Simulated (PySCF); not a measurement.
Gas-phase reaction: SiF4 + CCl3 → SiCl3F + CF3

Energies from PySCF (xtb for GFN2), thermal terms from the rigid-rotor harmonic-oscillator model, ideal gas at 1 bar. † marks an energy on the PBE0/def2-TZVP geometry and frequencies; other levels use their own. MP2 freezes the core. 6-31G* has spherical d functions here. Open shells (unrestricted): CCl3 (multiplicity 2), CF3 (multiplicity 2); the rest are closed-shell singlets. GFN2 has no spin-polarisation term. B3LYP is the form with VWN-RPA correlation. MP2 isn't extrapolated to the basis-set limit.

```csv
level,"ΔH°(298 K), kJ"
B3LYP/def2-TZVP†,(withheld)
BLYP/def2-TZVP†,(withheld)
GFN2-xTB,213
HF/6-31G*,112
MP2/def2-TZVPP†,166
PBE0/def2-QZVP†,144
PBE0/def2-SVP†,48
r2SCAN/def2-TZVP†,(withheld)
LDA/def2-TZVP†,139
ωB97M-V/def2-TZVP†,(withheld)
```

### Question
Fill in the missing entries.

### Answer

- B3LYP/def2-TZVP†, ΔH°(298 K), kJ: 156
- BLYP/def2-TZVP†, ΔH°(298 K), kJ: 158
- r2SCAN/def2-TZVP†, ΔH°(298 K), kJ: 143
- ωB97M-V/def2-TZVP†, ΔH°(298 K), kJ: 143
